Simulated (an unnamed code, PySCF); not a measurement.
The unnamed-code input:
Input for the unnamed code:
```yaml
crystal:
  periodic: [false, false, false]
  atoms:
    - {symbol: Cl, position_ang: [2.00365584, -1.98281306, 0.40230230]}
    - {symbol: Si, position_ang: [1.45854084, -0.23801100, -0.60294710]}
    - {symbol: Cl, position_ang: [2.52260769, 1.26642495, 0.37503303]}
    - {symbol: Si, position_ang: [-0.71568599, 0.11546027, 0.13756607]}
    - {symbol: Cl, position_ang: [-2.36389574, 0.39125038, 1.63251723]}
    - {symbol: Cl, position_ang: [-1.19921545, 1.84676926, -0.97595558]}
    - {symbol: Cl, position_ang: [-1.71731132, -1.39710933, -0.94873129]}
    - {symbol: H, position_ang: [2.42073467, -0.40116737, -1.73248226]}
basis:
  gaussian:
    orbitals: STO-3G
total_charge: -1
magnetization: {spin_polarized: true, initial_magnetization: 1}
correlation: {method: ccsd_t, electrons: outside_noble_gas}
accuracy: high
```

Q: Convert this to an input for PySCF.

A: One answer among several that fit: 
```python
from pyscf import gto, scf, cc

mol = gto.M(
    atom='''
Cl    2.00365584   -1.98281306    0.40230230
Si    1.45854084   -0.23801100   -0.60294710
Cl    2.52260769    1.26642495    0.37503303
Si   -0.71568599    0.11546027    0.13756607
Cl   -2.36389574    0.39125038    1.63251723
Cl   -1.19921545    1.84676926   -0.97595558
Cl   -1.71731132   -1.39710933   -0.94873129
H     2.42073467   -0.40116737   -1.73248226
''',
    basis='sto-3g',
    charge=-1,
    spin=1,
    verbose=4,
)

mf = scf.UHF(mol)
mf.kernel()

mycc = cc.CCSD(mf, frozen=35)
mycc.kernel()
et = mycc.ccsd_t()
print('E(CCSD(T)) = %.10f' % (mycc.e_tot + et))
```

Both were run: the unnamed code gave -2845.001662 Eh and PySCF -2845.001662 Eh, 0.000 mEh apart.
